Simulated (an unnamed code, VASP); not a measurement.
# SnGe2: VASP beside the unnamed code

Aim: how closely do two programs agree when they are given the same cell, functional and k mesh? The cell is generated by rule, not measured, and may not be a known phase. The cell is taken from a series of runs on this material, whose earlier steps may have relaxed, scaled, displaced or heated it; both programs get it as it stands.

Program: the unnamed code. Level of theory: plane waves, with VASP 6.6.1 beside it; PBEsol. Results are calculated unless marked as measured.

The structure was built from a prototype and need not be the compound's stable phase.

## 1. The structure

Symmetry: Ccc2, No. 37, orthorhombic system. The conventional cell has a = 8.409 Å, b = 8.409 Å, c = 11.892 Å, α = 90.00°, β = 90.00°, γ = 90.00°. Nearest to Sn lie 4 Ge at 2.58 to 2.61 Å. Nearest to Ge lie 2 Sn at 2.58 Å. Nearest to Ge lie 2 Sn at 2.61 Å. Farther neighbours are not listed.

## 2. The unnamed code: single point, PBEsol, pair 1

The unnamed code runs on its default PAW (the set named soft_2) files.

A single point takes one fixed geometry, so differences don't come from the geometry; what else differs is listed under the comparison.

The input, input.yaml:

```yaml
crystal:
  lattice:
    - [5.9457589544, 0.0, 0.0]
    - [0.0, 5.9457589544, 0.0]
    - [0.0, 0.0, 11.8915179088]
  atoms:
    - { symbol: Sn, position: [0.0, 0.0, 0.0] }
    - { symbol: Sn, position: [0.0, 0.0, 0.5] }
    - { symbol: Sn, position: [0.5, 0.5, 0.25] }
    - { symbol: Sn, position: [0.5, 0.5, 0.75] }
    - { symbol: Ge, position: [0.2683834381, 0.2316165619, 0.125] }
    - { symbol: Ge, position: [0.2316165619, 0.2683834381, 0.625] }
    - { symbol: Ge, position: [0.7316165619, 0.7683834381, 0.125] }
    - { symbol: Ge, position: [0.7683834381, 0.7316165619, 0.625] }
    - { symbol: Ge, position: [0.6964831901, 0.1964831901, 0.375] }
    - { symbol: Ge, position: [0.8035168099, 0.3035168099, 0.875] }
    - { symbol: Ge, position: [0.3035168099, 0.8035168099, 0.375] }
    - { symbol: Ge, position: [0.1964831901, 0.6964831901, 0.875] }
kpoints:
  mp_grid: { grid: [6, 6, 4] }
hamiltonian:
  xc: pbesol
scf:
  occupations: { method: methfessel_paxton, width: 0.2 }
output:
  forces: true
  stress: true
  eigenvalues: true
```

On the command line:

```bash
> dft run input.yaml --threads 8 --pin off --max-ram 14336MiB --backend cpu --events-out ev --progress --plain --runs-dir out
```

Numbers of over 12 decimals in the logs are rounded to 6 here.

The program printed:

```text
Engine: dft, aarch64-unknown-linux-gnu
Pseudopotentials: kind: paw
Pseudopotential: Sn, paw, valence charge 14, recommended cutoff 420 eV (normal), Sn.paw
Pseudopotential: Ge, paw, valence charge 14, recommended cutoff 420 eV (normal), Ge.paw
Functional definition: PBEsol
  exchange = pbesol_x
  correlation = pbesol_c
Crystal: 12 atoms, lattice volume = 420.390 Å³
Basis set: ecut = 420 eV, 8183 PW (Γ), exchange–correlation on 80×80×160 points (8 copies of the dense FFT grid, shifted against one another)
Bands: 101, of which v1, the nominal top of the filled ones, is band 84 counted from 1 (83 counted from 0)
Symmetry: 4 space group operations
Space group: Ccc2 (ITA 37), of the structure as read, at distance tolerance 7.5e-5 Å
k-points: 39 of 144 (time reversal used)
Non-local potential: Sn, projectors of the file, l = 0: 2, l = 1: 2, l = 2: 2, l = 3: 2
Non-local potential: Ge, projectors of the file, l = 0: 2, l = 1: 2, l = 2: 3, l = 3: 1
PAW form: soft (Blöchl's): semilocal exchange-correlation on the pseudo side does not see the compensation charge
PAW frozen core: Sn, regenerated for the run's functional, and the local potential with it (the file was generated under x = pbe(κ = 0.804, μ = 0.219515), c = pbe(β = 0.066725))
PAW frozen core: Ge, regenerated for the run's functional, and the local potential with it (the file was generated under x = pbe(κ = 0.804, μ = 0.219515), c = pbe(β = 0.066725))
PAW one-centre angular grid: Sn, 590 points (default); XC on 64 Gauss nodes
PAW one-centre angular grid: Ge, 590 points (default); XC on 64 Gauss nodes
Initial density: superposition of atomic densities (neutral atoms: chi_scale 0, normalization atom), corrected by the library's trained network
Initial wavefunctions: pseudopotential atomic-orbital guess
Functional: x = pbesol(κ = 0.804, μ = 0.123457), c = pbesol(β = 0.046)
SCF iter   1: F=—  HF=-57814.582704 eV  |F-HF|=—  |Δ(HF+E_count)|=         —  Δρ=2.10e-3  dr2=2.19e-2  ethr=1.77e-3  ⟨swp⟩=6.3  Hψ=14493  notcnv=0
preconditioner: auto → LDOS  [metal: Δε(μ)=0.011 eV  Ē_g=6.749 eV  σ=0.200 eV  W_gap=0.05  n_scr=76 (ndim 8)  ℏωp=12.5 eV  f_vac=0.076  D(μ)=8.64/eV (n_scr^D=54)  β→1.0]
SCF iter   2: F=—  HF=-57814.572517 eV  |F-HF|=—  |Δ(HF+E_count)|=   1.02e-2  S|Δr|=    0.00e0  Δρ=6.38e-4  dr2=2.14e-3  ethr=1.30e-5  ⟨swp⟩=3.0  Hψ=9390  notcnv=0
SCF iter   3: F=—  HF=-57814.572799 eV  |F-HF|=—  |Δ(HF+E_count)|=   2.82e-4  S|Δr|=    0.00e0  Δρ=4.27e-4  dr2=1.07e-3  ethr=1.27e-6  ⟨swp⟩=2.0  Hψ=7036  notcnv=0
SCF iter   4: F=—  HF=-57814.572288 eV  |F-HF|=—  |Δ(HF+E_count)|=   5.10e-4  S|Δr|=    0.00e0  Δρ=7.39e-5  dr2=4.78e-5  ethr=6.35e-7  ⟨swp⟩=2.0  Hψ=7022  notcnv=0
SCF iter   5: F=—  HF=-57814.572338 eV  |F-HF|=—  |Δ(HF+E_count)|=   5.03e-5  S|Δr|=    0.00e0  Δρ=3.47e-5  dr2=6.57e-6  ethr=2.85e-8  ⟨swp⟩=2.0  Hψ=7038  notcnv=0
SCF iter   6: F=—  HF=-57814.572336 eV  |F-HF|=—  |Δ(HF+E_count)|=   2.19e-6  S|Δr|=    0.00e0  Δρ=9.17e-6  dr2=3.95e-7  ethr=3.91e-9  ⟨swp⟩=2.0  Hψ=7030  notcnv=0
SCF iter   7: F=-57814.572336 eV  HF=-57814.572336 eV  |F-HF|=5.87e-8  |Δ(HF+E_count)|=   2.04e-7  S|Δr|=    0.00e0  Δρ=3.69e-6  dr2=7.57e-8  ethr=5.95e-11  ⟨swp⟩=11.1  Hψ=18630  notcnv=0
SCF 1 converged in 7 iterations: F = -57814.572336 eV  dr2 = 7.57e-8
  greatest PAW one-centre occupation: 0.998 electrons in one spin orbital (limit 2), on the Ge atom at site 6 (counted from 0), in its partial waves of l = 2
SCF converged after 7 iterations
Stability not checked: this state was not tested for a lower state beside it, because cold or Methfessel-Paxton smearing, or corrected tetrahedra, fill the levels in a way that the test cannot read (fill_not_monotonic; see scf.lower_state_search)
Free energy (F): -57814.572336 eV
Harris-Foulkes:  -57814.572336 eV  (|F-HF|=5.87e-8)
Internal energy: -57814.568742 eV  (E = F + TS)
E sigma→0 (E₀):  -57814.571438 eV
Entropy (-TS):   -0.003594 eV (-0.300 meV/atom)
Fermi energy:    4.969715 eV
--- Per-component energies (eV) ---
  E_band       = -2238.647560
  E_kinetic    = 1617.393562
  E_local      = -27401.984911  (includes V_loc(G=0)·N_el)
  E_nonlocal   = 3212.139776
  E_hartree    = 12546.969064
  E_xc         = -2101.279106
  E_vxc        = -884.056122  (∫ρ·V_xc dr)
  E_paw        = -32066.864323  (= ΣΔE_a)
  E_vpaw       = -3876.113827  (= ΣTr[D̂ρ^β])
  E_aug_tail   = 0.002715  (compensation charges beyond the density's cutoff)
  E_ewald      = -13629.428368
  E_core_change = 8.482849  (= ΣΔE_core)
  E_smearing   = -0.003594  (= −TS)
  E_closure    = -0.000000  (closes the sum)
  Σ components = -57814.572336   (vs F -57814.572336, Δ=0.00e0)
--- Forces (eV/Å), atoms counted from 1 ---
  atom   1  Sn    -0.00000000     0.00000000    -0.16089718
  atom   2  Sn     0.00000000     0.00000000    -0.16089718
  atom   3  Sn     0.00000000    -0.00000000     0.16401900
  atom   4  Sn     0.00000000    -0.00000000     0.16401900
  atom   5  Ge     0.40955566    -0.43071964     0.04534236
  atom   6  Ge    -0.43071964     0.40955566     0.04534236
  atom   7  Ge    -0.40955566     0.43071964     0.04534236
  atom   8  Ge     0.43071964    -0.40955566     0.04534236
  atom   9  Ge    -0.89249653    -0.93245806    -0.04690285
  atom  10  Ge     0.93245806     0.89249653    -0.04690285
  atom  11  Ge     0.89249653     0.93245806    -0.04690285
  atom  12  Ge    -0.93245806    -0.89249653    -0.04690285
  max |Σ_I F_I| component: 1.65e-6 eV/Å
--- Stress (GPa, compression-positive) ---
       -1.065596       0.231511       0.000000
        0.231511      -1.065596       0.000000
        0.000000      -0.000000      -0.418869
  P = ⅓ Tr σ = -0.8500 GPa (-8.500 kbar)
--- Band table (eV; the first three rows and the last of 39) ---
  k-point 0: bands = [... 80 lower, 4.3791, 4.4073, 4.4318, 5.0154, 5.1757, 5.1911, 5.2499, 5.5026, ... 13 higher]
  k-point 1: bands = [... 80 lower, 3.9752, 4.5831, 4.6762, 4.9811, 4.9990, 5.0328, 5.5084, 5.7564, ... 13 higher]
  k-point 2: bands = [... 80 lower, 4.2013, 4.2013, 4.9210, 4.9210, 5.0025, 5.0025, 5.6728, 5.6728, ... 13 higher]
  k-point 38: bands = [... 80 lower, 4.3326, 4.3326, 5.3989, 5.3989, 5.7206, 5.7206, 5.7758, 5.7758, ... 13 higher]
```

Run time: 34 s. Hardware: 8 threads of Arm Neoverse N1, shared host; peak memory 2.4 GiB.

The run ends at a pressure of -0.85 GPa, with forces up to 1.3 eV/Å.

## 3. VASP: single point, PBEsol, pair 1

The same cell, functional, mesh and smearing now go to VASP, with its own data sets.

Lines of VASP's logs that name or quote its potential files are left out.

The input, INCAR:

```
SYSTEM = SnGe2
PREC = Accurate
ENCUT = 500
EDIFF = 1E-06
NELM = 120
ISMEAR = 1
SIGMA = 0.2
LREAL = .FALSE.
ALGO = Normal
GGA = PS
NBANDS = 104
LORBIT = 11
LWAVE = .FALSE.
LCHARG = .FALSE.
ISIF = 2
LASPH = .TRUE.
GGA_COMPAT = .FALSE.
KPAR = 2
```

The input, POSCAR:

```
SnGe2
1.0
    5.9457589544      0.0000000000      0.0000000000
    0.0000000000      5.9457589544      0.0000000000
    0.0000000000      0.0000000000     11.8915179088
Sn Ge
4 8
Direct
    0.0000000000      0.0000000000      0.0000000000
    0.0000000000      0.0000000000      0.5000000000
    0.5000000000      0.5000000000      0.2500000000
    0.5000000000      0.5000000000      0.7500000000
    0.2683834381      0.2316165619      0.1250000000
    0.2316165619      0.2683834381      0.6250000000
    0.7316165619      0.7683834381      0.1250000000
    0.7683834381      0.7316165619      0.6250000000
    0.6964831901      0.1964831901      0.3750000000
    0.8035168099      0.3035168099      0.8750000000
    0.3035168099      0.8035168099      0.3750000000
    0.1964831901      0.6964831901      0.8750000000
```

The input, KPOINTS:

```
Automatic mesh
0
Gamma
6 6 4
0 0 0
```

PAW data sets: Sn_d and Ge_d (PBE family, release 64).

On the command line:

```bash
> mpirun -np 2 vasp_std
```

The program printed:

```text
[banner, memory and clock lines left out]
running    2 mpi-ranks, on    1 nodes
 distrk:  each k-point on    1 cores,    2 groups
 distr:  one band on    1 cores,    1 groups

 POSCAR found type information on POSCAR SnGe
 POSCAR found :  2 types and      12 ions
|                                                                             |
|               ----> ADVICE to this user running VASP <----                  |
|                                                                             |
|     You enforced a specific xc type in the INCAR file but a different       |
|     [... a line on the potential file left out ...]
|     I HOPE YOU KNOW WHAT YOU ARE DOING!                                     |
|                                                                             |

 LDA part: xc-table for (Slater+PW92), standard interpolation
 POSCAR, INCAR and KPOINTS ok, starting setup
 FFT: planning ... GRIDC
 FFT: planning ... GRID_SOFT
 FFT: planning ... GRID
 WAVECAR not read
 entering main loop
       N       E                     dE             d eps       ncg     rms          rms(c)
DAV:   1     0.219152138855E+04    0.21915E+04   -0.75326E+04 10216   0.333E+03
DAV:   2     0.489285045610E+03   -0.17022E+04   -0.16323E+04  8112   0.105E+03
DAV:   3     0.121110587061E+02   -0.47717E+03   -0.46301E+03  8384   0.284E+02
DAV:   4    -0.419946051012E+02   -0.54106E+02   -0.52573E+02  9216   0.106E+02
DAV:   5    -0.444622924919E+02   -0.24677E+01   -0.24424E+01  8928   0.245E+01    0.666E+00
DAV:   6    -0.441600814107E+02    0.30221E+00   -0.11916E+00 11592   0.486E+00    0.336E+00
DAV:   7    -0.440044389308E+02    0.15564E+00   -0.33287E-01  9576   0.261E+00    0.532E-01
DAV:   8    -0.440070275107E+02   -0.25886E-02   -0.59290E-02  9672   0.121E+00    0.221E-01
DAV:   9    -0.440072179895E+02   -0.19048E-03   -0.46154E-03  9976   0.410E-01    0.109E-01
DAV:  10    -0.440073111738E+02   -0.93184E-04   -0.64581E-04 11176   0.151E-01    0.294E-02
DAV:  11    -0.440073280244E+02   -0.16851E-04   -0.10307E-04  9064   0.672E-02    0.113E-02
DAV:  12    -0.440073355659E+02   -0.75416E-05   -0.14567E-05  8584   0.179E-02    0.443E-03
DAV:  13    -0.440073366780E+02   -0.11121E-05   -0.19963E-06  6192   0.687E-03    0.165E-03
DAV:  14    -0.440073365812E+02    0.96839E-07   -0.71096E-07  5104   0.659E-03
   1 F= -.44007337E+02 E0= -.44006123E+02  d E =-.364130E-02
```

Hardware: 2 MPI ranks of Intel Xeon Platinum 8488C (Sapphire Rapids), shared host.

OUTCAR, selected parts (step 3):

```text
ion  position               nearest neighbor table
   1  0.000  0.000  0.000-   5 2.58   7 2.58  10 2.61  12 2.61
   2  0.000  0.000  0.500-   6 2.58   8 2.58   9 2.61  11 2.61
   3  0.500  0.500  0.250-   5 2.58   7 2.58   9 2.61  11 2.61
   4  0.500  0.500  0.750-   6 2.58   8 2.58  10 2.61  12 2.61
   5  0.268  0.232  0.125-   1 2.58   3 2.58
   6  0.232  0.268  0.625-   2 2.58   4 2.58
   7  0.732  0.768  0.125-   1 2.58   3 2.58
   8  0.768  0.732  0.625-   2 2.58   4 2.58
   9  0.696  0.196  0.375-   2 2.61   3 2.61
  10  0.804  0.304  0.875-   1 2.61   4 2.61
  11  0.304  0.804  0.375-   2 2.61   3 2.61
  12  0.196  0.696  0.875-   1 2.61   4 2.61

  LATTYP: Found a simple tetragonal cell.
 ALAT       =     5.9457589544
 C/A-ratio  =     2.0000000000

 Subroutine GETGRP returns: Found  4 space group operations
 (whereof  2 operations were pure point group operations)

The static configuration has the point symmetry C_2 .
 The point group associated with its full space group is C_2v.

 Found     39 irreducible k-points:

   k-points           NKPTS =     39   k-points in BZ     NKDIM =     39   number of bands    NBANDS=    104

   dimension x,y,z NGX =    48 NGY =   48 NGZ =   90
   dimension x,y,z NGXF=    96 NGYF=   96 NGZF=  180

   ENCUT  =  500.0 eV  36.75 Ry    6.06 a.u.  10.84 10.84 21.68*2*pi/ulx,y,z

   NELECT =     168.0000    total number of electrons

 k-points in reciprocal lattice and weights: Automatic mesh
   0.00000000  0.00000000  0.00000000       0.007
   0.16666667  0.00000000  0.00000000       0.028
   0.33333333  0.00000000  0.00000000       0.028
   0.50000000  0.00000000  0.00000000       0.014
   0.16666667  0.16666667  0.00000000       0.014
  -0.16666667  0.16666667  0.00000000       0.014
   0.33333333  0.16666667  0.00000000       0.028
  -0.16666667  0.33333333  0.00000000       0.028
   0.50000000  0.16666667  0.00000000       0.028
[...]
0.50000000  0.33333333  0.50000000       0.028
   0.50000000  0.50000000  0.50000000       0.007

 average (electrostatic) potential at core
       1-104.2072       2-104.2072       3-104.2027       4-104.2027       5 -76.4875
       6 -76.4875       7 -76.4875       8 -76.4875       9 -76.4539      10 -76.4539
      11 -76.4539      12 -76.4539

 E-fermi :   2.7078

 k-point     1 :       0.0000    0.0000    0.0000
  band No.  band energies     occupation
    ...
     80       1.7796      2.00000
     81       2.1169      2.00024
     82       2.1453      2.00051
     83       2.1692      2.00094
     84       2.7531      0.62725
     85       2.9141     -0.05615
     86       2.9287     -0.06570
     87       2.9876     -0.06362
     88       3.2412     -0.00106
     89       3.5886     -0.00000
    ...

 k-point     2 :       0.1667    0.0000    0.0000
  band No.  band energies     occupation
    ...
     81       1.8188      2.00000
     82       2.0276      2.00002
     83       2.2465      2.00526
     84       2.2970      2.01337
     85       2.7081      0.99782
     86       3.0871     -0.02200
     87       3.1796     -0.00425
     88       3.4297     -0.00000
     89       3.5530     -0.00000
     90       3.6998     -0.00000
    ...

 k-point     3 :       0.3333    0.0000    0.0000
  band No.  band energies     occupation
    ...
     81       1.5392      2.00000
     82       1.8623      2.00000
     83       2.2424      2.00484
     84       2.6143      1.70322
     85       2.7550      0.61273
     86       2.7992      0.30881
     87       3.0292     -0.04550
     88       3.3384     -0.00008
     89       3.7521     -0.00000
     90       3.8836     -0.00000
    ...

  Total       -3.0043639     -3.0043639     -1.2923806      0.5995865      0.0000000      0.0000000
  in kB      -11.4501512    -11.4501512     -4.9254863      2.2851280      0.0000000      0.0000000
  external PRESSURE =      -9.2752629 kB  Pullay stress =       0.0000000 kB

  energy-cutoff  :      500.00
  volume of cell :      420.39
      direct lattice vectors                 reciprocal lattice vectors
     5.945758954  0.000000000  0.000000000     0.168187107  0.000000000  0.000000000
     0.000000000  5.945758954  0.000000000     0.000000000  0.168187107  0.000000000
     0.000000000  0.000000000 11.891517909     0.000000000  0.000000000  0.084093554

 POSITION                                       TOTAL-FORCE (eV/Angst)
 -----------------------------------------------------------------------------------
      0.00000      0.00000      0.00000         0.000000     -0.000000     -0.159130
      0.00000      0.00000      5.94576         0.000000     -0.000000     -0.159130
      2.97288      2.97288      2.97288         0.000000     -0.000000      0.162432
      2.97288      2.97288      8.91864         0.000000     -0.000000      0.162432
      1.59574      1.37714      1.48644         0.409175     -0.430439      0.045343
      1.37714      1.59574      7.43220        -0.430439      0.409175      0.045343
      4.35002      4.56862      1.48644        -0.409175      0.430439      0.045343
      4.56862      4.35002      7.43220         0.430439     -0.409175      0.045343
      4.14112      1.16824      4.45932        -0.892317     -0.932175     -0.046994
      4.77752      1.80464     10.40508         0.932175      0.892317     -0.046994
      1.80464      4.77752      4.45932         0.892317      0.932175     -0.046994
      1.16824      4.14112     10.40508        -0.932175     -0.892317     -0.046994
 -----------------------------------------------------------------------------------
    total drift:                                0.000000      0.000000      0.000028

  FREE ENERGIE OF THE ION-ELECTRON SYSTEM (eV)
  ---------------------------------------------------
  free  energy   TOTEN  =       -44.0073365812 eV

  energy  without entropy=      -44.0036952795  energy(sigma->0) =      -44.00612281

 total charge
# of ion       s       p       d       tot
------------------------------------------
    1        1.210   1.146  10.017  12.373
    2        1.210   1.146  10.017  12.373
    3        1.208   1.148  10.017  12.373
    4        1.208   1.148  10.017  12.373
    5        1.250   0.941   9.980  12.171
    6        1.250   0.941   9.980  12.171
    7        1.250   0.941   9.980  12.171
    8        1.250   0.941   9.980  12.171
    9        1.253   0.922   9.981  12.157
   10        1.253   0.922   9.981  12.157
   11        1.253   0.922   9.981  12.157
   12        1.253   0.922   9.981  12.157
--------------------------------------------------
tot         14.849  12.041 119.914 146.805

[... 3 further parts left out ...]
```

The run ends at a pressure of -0.93 GPa, with forces up to 1.3 eV/Å.

## 4. Side by side

Known differences besides the potentials themselves: the cutoff is 420 eV in the unnamed code and 500 eV in VASP; the unnamed code makes its cores anew for this functional, VASP keeps those of its PBE data sets. Total energies have different zeros and are not compared.

Compared:

```
      quantity  unnamed  VASP  difference
pressure (GPa)   -0.85  -0.93       +0.08
```

Forces on 10 of the 12 atoms, those with the largest forces and the largest differences (eV/Å; atoms numbered as in POSCAR):

```
atom         unnamed x, y, z            VASP x, y, z
 Sn1    0.000, 0.000, -0.161    0.000, 0.000, -0.159
 Sn2    0.000, 0.000, -0.161    0.000, 0.000, -0.159
 Sn3     0.000, 0.000, 0.164     0.000, 0.000, 0.162
 Ge5    0.410, -0.431, 0.045    0.409, -0.430, 0.045
 Ge6    -0.431, 0.410, 0.045    -0.430, 0.409, 0.045
 Ge7    -0.410, 0.431, 0.045    -0.409, 0.430, 0.045
 Ge9  -0.892, -0.932, -0.047  -0.892, -0.932, -0.047
Ge10    0.932, 0.892, -0.047    0.932, 0.892, -0.047
Ge11    0.892, 0.932, -0.047    0.892, 0.932, -0.047
Ge12  -0.932, -0.892, -0.047  -0.932, -0.892, -0.047
```

The forces differ by 0.6 meV/Å r.m.s., which is 0.1 % of the r.m.s. force of 0.477 eV/Å (both taken over all components).

(Part 1 of 2 ends here.)

[Lines on the potential files, build, host, timing and source positions are cut from VASP's logs without a mark.]

[Logs are printed without paths, hosts, clocks, repeated set-up lines and the standing remarks that a program may print on its own settings, such as how far it seeks lower states.]

[Hosts, paths, dates, database ids (printed as entryN), source tags and the programs' standing remarks are cut or masked in the printed files.]

[VASP runs that did not converge can be left out without a line of their own.]
